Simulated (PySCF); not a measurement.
C₄H₉O, SMILES [CH2]CCCO, doublet, PBE0/def2-SVP optimised geometry.

```
14

C      0.35     1.22     0.00
C     -0.41    -0.04     0.25
C      0.24    -1.29    -0.34
C      0.28    -1.30    -1.86
O      0.82    -2.48    -2.39
H      1.44     1.22     0.00
H     -0.16     2.19     0.00
H     -1.44     0.06    -0.13
H     -0.52    -0.19     1.34
H      1.27    -1.38     0.04
H     -0.29    -2.19     0.00
H      0.81    -0.39    -2.23
H     -0.75    -1.22    -2.25
H      1.73    -2.54    -2.10
```

Density from unrestricted PBE0/def2-TZVP (PySCF 2.14.0) at that geometry.

Minimum of the electron density along straight lines between bonded atoms, close to the bond critical point (lines longer than 1.1 times the sum of covalent radii, or with two minima, are not listed):

| bond | length / Å | ρ at the minimum / e bohr⁻³ | ∇²ρ there / e bohr⁻⁵ | position (fraction from the first atom) |
|---|---|---|---|---|
| C1–C2 | 1.486 | 0.265 | ___ | 0.51 |
| C2–C3 | 1.528 | 0.245 | -0.61 | 0.50 |
| C3–C4 | 1.521 | 0.255 | -0.65 | 0.50 |
| C4–O5 | 1.402 | 0.269 | -0.60 | 0.35 |
| C1–H6 | 1.095 | 0.276 | -0.94 | 0.65 |
| C1–H7 | 1.093 | 0.277 | -0.95 | 0.65 |
| C2–H8 | 1.105 | 0.270 | -0.90 | 0.64 |
| C2–H9 | 1.111 | 0.264 | -0.87 | 0.64 |
| C3–H10 | 1.107 | 0.269 | -0.89 | 0.64 |
| C3–H11 | 1.102 | 0.273 | -0.92 | 0.64 |
| C4–H12 | 1.109 | 0.275 | -0.94 | 0.64 |
| C4–H13 | 1.103 | 0.279 | -0.97 | 0.65 |
| O5–H14 | 0.963 | ___ | ___ | 0.80 |

Q: Fill in the missing entries.

A: 
- C1–C2, ∇²ρ there / e bohr⁻⁵: -0.70
- O5–H14, ρ at the minimum / e bohr⁻³: 0.363
- O5–H14, ∇²ρ there / e bohr⁻⁵: -2.45
